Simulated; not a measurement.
Consider CaHBr (layers cut from the bulk crystal).

The cell holds 6 atoms: 2 Br, 2 Ca and 2 H. Cell: a = 3.730 Å, b = 3.730 Å, c = 33.700 Å, α = 90.0°, β = 90.0°, γ = 90.0°. It derives from CaHBr. Vacuum lies along c.

```xyz
6
Lattice="3.7297 0.0000 0.0000 0.0000 3.7297 0.0000 0.0000 0.0000 33.7000" Properties=species:S:1:pos:R:3
Br    0.0000    1.8649   14.2277
Ca    1.8649    0.0000   15.5729
H     1.8649    1.8649   16.8500
H     0.0000    0.0000   16.8500
Ca    0.0000    1.8649   18.1271
Br    1.8649    0.0000   19.4723
```

The structure was relaxed with PBEsol-D3(BJ). In the band run's own cell and settings the largest force is 0.06 eV/Å. The runs that relaxed it are not among those shown.

Gaps computed with an electronic-structure code without a self-energy: PBEsol 4.06 eV, PBEsol+SOC 4.06 eV and HSE06 5.45 eV.

Q: Estimate the G0W0@PBEsol gap with 6×6×1 mesh, 557 empty bands, screening to 65 eV, PAW set soft_1 files.

About 7.03 eV: on its mesh the run moves the gap from 4.08 eV by +2.96 eV, and the mesh misses the edges by 0.01 eV. Among the scalar-relativistic levels given, HSE06 is nearest (−1.58 eV). Bands and cutoff are finite, so the gap is not at the basis limit. The miss can reach some tenths of an eV and take either sign; the mesh is an error of its own. The mesh in the plane is coarse for a sheet; gap and any exciton binding can still move on denser ones. The many-body steps are scalar-relativistic: spin-orbit coupling is not in them.

Measured cost of this study's runs, whether or not they are used above (CaHBr, 6 atoms, k-mesh 6×6×1, cutoff 420 eV), all on 1 × NVIDIA H100 80GB HBM3 (shared by up to 6 runs) with 2 threads of AMD EPYC 7R13 (Zen 3), shared host:

| run | level | empty bands | screening cutoff | frequencies | wall time |
| --- | --- | --- | --- | --- | --- |
| SCF and bands | PBEsol | – | – | – | 7.5 s |
| G0W0 | PBEsol | 557 | 65 eV | contour deformation | 67 s |
| SCF and bands | HSE06 | – | – | – | 41 s |
| SCF and bands | PBEsol, spin-orbit | – | – | – | 7.7 s |

[Paths, hosts, dates, memory and timing lines, banners, echoed tables and standing remarks are left out of the program output.]

[Logs are printed without paths, hosts, clocks, repeated set-up lines and the standing remarks that a program may print on its own settings, such as how far it seeks lower states.]

[Runs of the session that timed out or met a known fault of the program may be left out.]

[Cells called generated may have been cut or substituted from an entry of the Crystallography Open Database or the Materials Project.]

[Hosts, paths, dates, database ids (printed as entryN), source tags and the programs' standing remarks are cut or masked in the printed files.]
